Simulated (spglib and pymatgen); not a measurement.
Space group P6₃mc (No. 186); a = b = 9.9088 Å, c = 7.6041 Å, α = β = 90.00°, γ = 120.00°

| atom | site | symmetry | x | y | z |
|---|---|---|---|---|---|
| Sr | 6c | .m. | 0.2006 | 0.4013 | 0.4979 |
| Sr | 2b | 3m. | 0.3333 | 0.6667 | 0.0848 |
| Br | 6c | .m. | 0.5344 | 0.0688 | 0.2934 |
| Br | 6c | .m. | 0.1386 | 0.2771 | 0.1128 |
| O | 2b | 3m. | 0.3333 | 0.6667 | 0.3980 |

The cell is strained by -3 % along [111]; perpendicular directions and fractional coordinates are kept.

Task: What space group results, and how do the sites split?

Result: Monoclinic, point group m (order 2, from 12), Pearson symbol mS44. (No energy is implied.) Sites in one of the equivalent settings:

Space group Cc (No. 9); a = 9.723 Å, b = 17.163 Å, c = 7.520 Å, α = 90.00°, β = 91.69°, γ = 90.00°

```
atom  site  symmetry       x       y       z
----  ----  --------  ------  ------  ------
Sr      4a         1  0.3010  0.1003  0.5021
Sr      4a         1  0.0000  0.2006  0.0021
Sr      4a         1  0.1990  0.3997  0.0021
Sr      4a         1  0.0000  0.3333  0.4152
Br      4a         1  0.1984  0.7328  0.2066
Br      4a         1  0.0000  0.5344  0.2066
Br      4a         1  0.3016  0.2328  0.2066
Br      4a         1  0.2079  0.0693  0.8872
Br      4a         1  0.0000  0.1386  0.3872
Br      4a         1  0.2921  0.4307  0.3872
O       4a         1  0.0000  0.3333  0.1020
```

The structure is the DFT-relaxed one (GGA, GGA+U or r2SCAN) of Materials Project entry mp-556049. (spglib and pymatgen; tolerance 0.01 Å.)
